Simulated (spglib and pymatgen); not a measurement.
NbFeO$_{4}$ in C2/m

Space group C2/m (No. 12); a = 12.594 Å, b = 3.864 Å, c = 6.712 Å, α = 90.00°, β = 107.48°, γ = 90.00°

| atom | site | symmetry | x | y | z |
|---|---|---|---|---|---|
| Nb | 4i | m | 0.3958 | 0.0000 | 0.2703 |
| Fe | 4i | m | 0.3028 | 0.0000 | 0.6881 |
| O | 4i | m | 0.2442 | 0.0000 | 0.3540 |
| O | 4i | m | 0.1358 | 0.0000 | 0.7017 |
| O | 4i | m | 0.0545 | 0.5000 | 0.3657 |
| O | 4i | m | 0.1377 | 0.5000 | 0.0146 |

Problem. Decompose the zone-centre vibrations into irreducible representations and say which are IR or Raman active.

Solution. Point group 2/m, 12 atoms in the primitive cell, 36 modes. Γ = 12Ag + 6Bg + 6Au + 12Bu. Acoustic: Au + 2Bu. IR active: 5Au + 10Bu. Raman active: 12Ag + 6Bg. Silent: none. (Labels as in phonopy's character tables, standard setting.)

Structure: Materials Project mp-31761, relaxed with DFT. Worked out with spglib and pymatgen to 0.01 Å.
